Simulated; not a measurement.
Run on the (001) slab of NaBr (cut from a parent of space group no. 225; 8 atoms in the cell): self-consistent single point.

Level of theory: PBE (plane waves, PAW).

The change in words: vacuum of 8 angstrom (first run: 14 Å); efield.axis: default → 3; efield.dipole_correction: default → true. Reference geometry:
```xyz
8
Lattice="4.2003 0.0000 0.0000 -4.2003 4.2003 0.0000 0.0000 0.0000 22.9102" Properties=species:S:1:pos:R:3 pbc="T T T"
Br    -2.1002     2.1002     9.9700
Br     0.0000     0.0000     7.0000
Br    -2.1002     2.1002    15.9102
Br     0.0000     0.0000    12.9401
Na     0.0000     0.0000     9.9700
Na    -2.1002     2.1002     7.0000
Na     0.0000     0.0000    15.9102
Na    -2.1002     2.1002    12.9401
```

Reference input (self-consistent single point, DFT, PBE, plane waves, default PAW files): basis.ecutwfc = 420 eV; kpoints.mp_grid.grid = 5 5 1; hamiltonian.xc = pbe; hamiltonian.pseudopotentials = {kind: paw} (the program's default PAW files); scf.occupations.method = fermi_dirac; scf.occupations.width = 0.02 eV. This run's input differs from it in these lines:

Input for the program:
```diff
@@ -4,12 +4,12 @@
     - [-4.200320, 4.200320, 0.000000]
-    - [0.000000, 0.000000, 22.910189]
+    - [0.000000, 0.000000, 16.910185]
   atoms:
-    - { symbol: Br, position: [0.000000, 0.500000, 0.435177] }
-    - { symbol: Br, position: [0.000000, 0.000000, 0.305541] }
-    - { symbol: Br, position: [0.000000, 0.500000, 0.694459] }
-    - { symbol: Br, position: [0.000000, 0.000000, 0.564818] }
-    - { symbol: Na, position: [0.000000, 0.000000, 0.435177] }
-    - { symbol: Na, position: [0.000000, 0.500000, 0.305541] }
-    - { symbol: Na, position: [0.000000, 0.000000, 0.694459] }
-    - { symbol: Na, position: [0.000000, 0.500000, 0.564818] }
+    - { symbol: Br, position: [1.000000, 0.500000, 0.412177] }
+    - { symbol: Br, position: [0.000000, 0.000000, 0.236544] }
+    - { symbol: Br, position: [1.000000, 0.500000, 0.763456] }
+    - { symbol: Br, position: [0.000000, 0.000000, 0.587816] }
+    - { symbol: Na, position: [0.000000, 0.000000, 0.412177] }
+    - { symbol: Na, position: [1.000000, 0.500000, 0.236544] }
+    - { symbol: Na, position: [0.000000, 0.000000, 0.763456] }
+    - { symbol: Na, position: [1.000000, 0.500000, 0.587816] }
 basis:
@@ -23,2 +23,5 @@
     kind: paw
+efield:
+  axis: 3
+  dipole_correction: true
 scf:
@@ -30,3 +33,2 @@
   eigenvalues: true
-  stress: true
```

Output, abridged:

```
SCF iter   1: F=—  HF=-17090.764173 eV  |F-HF|=—  |Δ(HF+E_count)|=         —  Δρ=3.56e-4  dr2=5.86e-4  ethr=1.77e-3  p=-0.000 e·Å  D=-8.86e-7 V/Å  ΔV_dip=0.00 eV  dr2_dipole=6.57e-9  V_vac-E_F(+/−)=3.97/3.97 eV  ⟨swp⟩=11.5  Hψ=1173  notcnv=0
all-band conjugate gradients solve this SCF's bands
efield: sawtooth ramp at fractional position 0.9500 (placed from the atoms, in the widest stretch of the axis that holds none …
   [... lines left out ...]
WARN: efield: at this solve's end the planar-averaged density reaches 3.12e-3 e/Å³ inside the ramp window [0.8909, 0.1091] (bound 1e-5 e/Å³) …
SCF 1 converged in 7 iterations: F = -17090.764334 eV  dr2 = 6.07e-9
Free energy (F): -17090.764334 eV
Internal energy: -17090.764334 eV  (E = F + TS)
E sigma→0 (E₀):  -17090.764334 eV
Fermi energy:    1.369776 eV
Dipole field:    D = -0.000000 V/Å  (p = -0.000000 e·Å, saw-weighted, corrected)
Work function:   Φ+ = withheld (plateau slope 2.5e-1 eV/Å)   Φ− = withheld (plateau slope 2.5e-1 eV/Å)
Levels:          The Fermi level and band energies are counted from a zero that moves with the ramp; work functions are not
Vacuum region:   at the solve's end the planar-averaged density reaches 3.12e-3 e/Å³ inside the ramp window [0.8909, 0.1091] (bound 1e-5 e/Å³)
--- Forces (eV/Å), atoms counted from 1 ---
  atom   1  Br     0.00000000     0.00000000    -0.00808476
  atom   2  Br     0.00000000     0.00000000    -0.21440378
  atom   3  Br     0.00000000     0.00000000     0.21427546
  atom   4  Br     0.00000000     0.00000000     0.00821260
  atom   5  Na     0.00000000     0.00000000    -0.01217382
  atom   6  Na     0.00000000     0.00000000     0.11809041
  atom   7  Na     0.00000000     0.00000000    -0.11817480
  atom   8  Na     0.00000000     0.00000000     0.01225834
```

The run converged in 7 iterations. Against the reference run the free energy is nearly the same (within 1 meV/atom), the largest force stays at 0.214 eV/Å and the gap on the mesh goes from 4.176 to 4.082 eV.

The starting cell has typed, rounded lattice constants, without a prior relaxation at this level. The slab is cut from that crystal, and its faces are unrelaxed. Its lattice was rescaled by up to half a per cent. Spin polarisation is off, though cut faces can carry moments; a gap of a slab can lie between surface states.
